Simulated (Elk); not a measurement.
# A self-consistent single point of YAl2Ge2 (P1, 5 atoms in the cell) with Elk

Level of theory: PBEsol, all-electron FP-LAPW, Elk's shipped species files, default APW+lo basis (Elk).

Input:

```
tasks
  0

xctype
  22

rgkmax
  7.0

rmtscf
  0.97

stype
  3

swidth
  0.00367493

avec
    8.1085504965   -0.0000000597    0.0000000000
   -4.0542751965    7.0222107477    0.0000000000
    0.0000000000    0.0000000000   12.5127459452

sppath
  'species/'

atoms
  3   : nspecies
  'Y.in'   : spfname
  1   : natoms; atposl, bfcmt below
  0.0018300000  0.0052320000  0.0041340000    0.0 0.0 0.0
  'Al.in'   : spfname
  2   : natoms; atposl, bfcmt below
  0.6651710000  0.3331040000  0.3469880000    0.0 0.0 0.0
  0.3312220000  0.6664550000  0.6476820000    0.0 0.0 0.0
  'Ge.in'   : spfname
  2   : natoms; atposl, bfcmt below
  0.6682030000  0.3370120000  0.7423840000    0.0 0.0 0.0
  0.3335750000  0.6581970000  0.2588120000    0.0 0.0 0.0

ngridk
  5 5 3
```

Log, with long lists cut:

```
│ Elk code version 10.2.4 │

All units are atomic (Hartree, Bohr, etc.)

│ Ground-state run starting from atomic densities │

Lattice vectors :
   8.108550496     -0.5970000000E-07   0.000000000
  -4.054275196       7.022210748       0.000000000
   0.000000000       0.000000000       12.51274595

Unit cell volume      :    712.4751310
Brillouin zone volume :   0.3481528023

Muffin-tin inner radius fraction :   0.1000000000E-01

Nuclei treated as point charges

Species :    1 (Y)
 parameters loaded from : Y.in
 name : yttrium
 nuclear charge    :   -39.00000000
 electronic charge :    39.00000000
 atomic mass :    162065.4502
 muffin-tin radius :    2.522000000
 number of radial points in muffin-tin :    597
 atomic positions (lattice), magnetic fields (Cartesian) :
   1 :   0.00000000  0.00000000  0.00000000    0.00000000  0.00000000  0.00000000

Species :    2 (Al)
 parameters loaded from : Al.in
 name : aluminium
 nuclear charge    :   -13.00000000
 electronic charge :    13.00000000
 atomic mass :    49184.33492
 muffin-tin radius :    2.134000000
 number of radial points in muffin-tin :    397
 atomic positions (lattice), magnetic fields (Cartesian) :
   1 :   0.66334100  0.32787200  0.34285400    0.00000000  0.00000000  0.00000000
   2 :   0.32939200  0.66122300  0.64354800    0.00000000  0.00000000  0.00000000

Species :    3 (Ge)
 parameters loaded from : Ge.in
 name : germanium
 nuclear charge    :   -32.00000000
 electronic charge :    32.00000000
 atomic mass :    132414.6195
 muffin-tin radius :    2.328000000
 number of radial points in muffin-tin :    497
 atomic positions (lattice), magnetic fields (Cartesian) :
   1 :   0.66637300  0.33178000  0.73825000    0.00000000  0.00000000  0.00000000
   2 :   0.33174500  0.65296500  0.25467800    0.00000000  0.00000000  0.00000000

Total number of atoms per unit cell :    5

Spin treatment :
 spin-unpolarised

Number of Bravais lattice symmetries :   24
Number of crystal symmetries         :    1
Crystal has no inversion symmetry
Complex Hermitian eigensolver will be used

k-point grid :      5     5     3
k-point offset :    0.000000000       0.000000000       0.000000000
k-point set is reduced with full crystal symmetry group
Total number of k-points :       75

Muffin-tin radius times maximum |G+k| :    7.000000000
 using average radius
Maximum |G+k| for APW functions       :    3.057836799
Maximum (1/2)|G+k|²                   :    4.675182944
Maximum |G| for potential and density :    12.00000000
 potential will be trimmed for |G| > 2 gkmax
Constant for pseudocharge density :    8
Radial integration step length :    4

G-vector grid sizes :     32    32    48
Number of G-vectors :    20807

Maximum angular momentum used for
 APW functions                      :    8
 outer part of muffin-tin           :    6
 inner part of muffin-tin           :    1

Total nuclear charge    :   -129.0000000
Total core charge       :    72.00000000
Total valence charge    :    57.00000000
Total excess charge     :    0.000000000
Total electronic charge :    129.0000000

Effective Wigner radius, rₛ :    1.096555111

Number of empty states         :   20
Total number of valence states :   49
Total number of core states    :   72

Total number of local-orbitals :   57

Exchange-correlation functional :     22     0     0
 PBEsol, Phys. Rev. Lett. 100, 136406 (2008)
 gradient requirement :    1
 generalised gradient approximation (GGA)

Smearing type :    3
 Fermi-Dirac
Smearing width :   0.3674930000E-02
Effective electronic temperature (K) :    1160.451112

Mixing type :    3
 Broyden mixing, J. Phys. A: Math. Gen. 17, L317 (1984)

Kohn-Sham potential initialised from atomic data

│ Self-consistent loop started │
│ Loop number : 1 │
 total energy                :     -8069.51781327
│ Loop number : 2 │
 total energy                :     -8069.51025934
RMS change in Kohn-Sham potential (target) :   0.4626068309     (  0.1000000000E-05)
Absolute change in total energy (target)   :   0.7553936996E-02 (  0.1000000000E-03)
│ Loop number : 3 │
 total energy                :     -8068.03479510
RMS change in Kohn-Sham potential (target) :   0.3484612183     (  0.1000000000E-05)
Absolute change in total energy (target)   :    1.477352721     (  0.1000000000E-03)
│ Loop number : 4 │
 total energy                :     -8066.20777149
RMS change in Kohn-Sham potential (target) :   0.1447390936     (  0.1000000000E-05)
Absolute change in total energy (target)   :    2.196361794     (  0.1000000000E-03)
│ Loop number : 5 │
 total energy                :     -8064.23534092
RMS change in Kohn-Sham potential (target) :   0.5341196811E-01 (  0.1000000000E-05)
Absolute change in total energy (target)   :    2.521521016     (  0.1000000000E-03)
│ Loop number : 6 │
 total energy                :     -8064.13116501
RMS change in Kohn-Sham potential (target) :   0.1390500678E-01 (  0.1000000000E-05)
Absolute change in total energy (target)   :   0.7345561609     (  0.1000000000E-03)
│ Loop number : 7 │
 total energy                :     -8063.79613233
RMS change in Kohn-Sham potential (target) :   0.1188201994E-02 (  0.1000000000E-05)
Absolute change in total energy (target)   :   0.5186717186     (  0.1000000000E-03)
│ Loop number : 8 │
 total energy                :     -8063.82016434
RMS change in Kohn-Sham potential (target) :   0.5325077530E-03 (  0.1000000000E-05)
Absolute change in total energy (target)   :   0.1056359204     (  0.1000000000E-03)
│ Loop number : 9 │
 total energy                :     -8063.82095891
RMS change in Kohn-Sham potential (target) :   0.2785869903E-03 (  0.1000000000E-05)
Absolute change in total energy (target)   :   0.2561441672E-01 (  0.1000000000E-03)
│ Loop number : 10 │
 total energy                :     -8063.82414198
RMS change in Kohn-Sham potential (target) :   0.4096433483E-04 (  0.1000000000E-05)
Absolute change in total energy (target)   :   0.3220533225E-02 (  0.1000000000E-03)
│ Loop number : 11 │
 total energy                :     -8063.82558898
RMS change in Kohn-Sham potential (target) :   0.2425435326E-04 (  0.1000000000E-05)
Absolute change in total energy (target)   :   0.6418703415E-03 (  0.1000000000E-03)
│ Loop number : 12 │
 total energy                :     -8063.82482452
RMS change in Kohn-Sham potential (target) :   0.4015700883E-05 (  0.1000000000E-05)
Absolute change in total energy (target)   :   0.6039935597E-03 (  0.1000000000E-03)
│ Loop number : 13 │
 total energy                :     -8063.82469848
RMS change in Kohn-Sham potential (target) :   0.3181645067E-05 (  0.1000000000E-05)
Absolute change in total energy (target)   :   0.2770422489E-03 (  0.1000000000E-03)
│ Loop number : 14 │
 total energy                :     -8063.82478043
RMS change in Kohn-Sham potential (target) :   0.4553530291E-06 (  0.1000000000E-05)
Absolute change in total energy (target)   :   0.1269105815E-04 (  0.1000000000E-03)
Convergence targets achieved

│ Loop number : 15 │

Energies :
 Fermi                       :     0.260073588469
 sum of eigenvalues          :     -4671.86626142
 electron kinetic            :      8258.80115434
 core electron kinetic       :      7762.53892103
 Coulomb                     :     -16022.0241270
 Coulomb potential           :     -12536.6689112
 nuclear-nuclear             :     -828.289212908
 electron-nuclear            :     -17850.8009171
 Hartree                     :      2657.06600293
 Madelung                    :     -9753.68967144
 xc potential                :     -393.998504549
 exchange                    :     -293.691733572
 correlation                 :     -6.90868151141
 electron entropic           :    -0.139160393578E-02
 total energy                :     -8063.82477939

Density of states at Fermi energy :    28.36139810
 (states/Hartree/unit cell)

Estimated indirect band gap :   0.9000576086E-02
 from k-point     60 to k-point     48
Estimated direct band gap   :   0.2412440390E-01
 at k-point     31

Charges :
 core                        :    72.00000000
 valence                     :    57.00000000
 interstitial                :    9.180818631
 muffin-tins (core leakage)
  species :    1 (Y)
   atom    1                 :    36.65480946     (  0.1502060446E-04)
  species :    2 (Al)
   atom    1                 :    11.06864785     (  0.6733986038E-03)
   atom    2                 :    11.06439799     (  0.6730363131E-03)
  species :    3 (Ge)
   atom    1                 :    30.50471789     (  0.5164307829E-03)
   atom    2                 :    30.52660817     (  0.5177004738E-03)
 total in muffin-tins        :    119.8191814
 total calculated charge     :    128.9717759
 total charge                :    129.0000000
 error                       :   0.2822413052E-01

│ Self-consistent loop stopped │
```

The run converged in 15 iterations. The count includes the last loop, which Elk runs after its targets are met.

The starting cell comes from a database of computed structures (which also holds hypothetical and non-ambient phases and stackings), without a prior relaxation at this level. Its atoms were displaced at random from the sites of space group no. 164. Values depend on the basis (sphere radii, cutoffs, local orbitals), which need not be converged. The log's line on a gap gives a spacing of levels on this mesh, which the program prints for metals too.

Cost on one core of a shared machine: roughly 3 min.
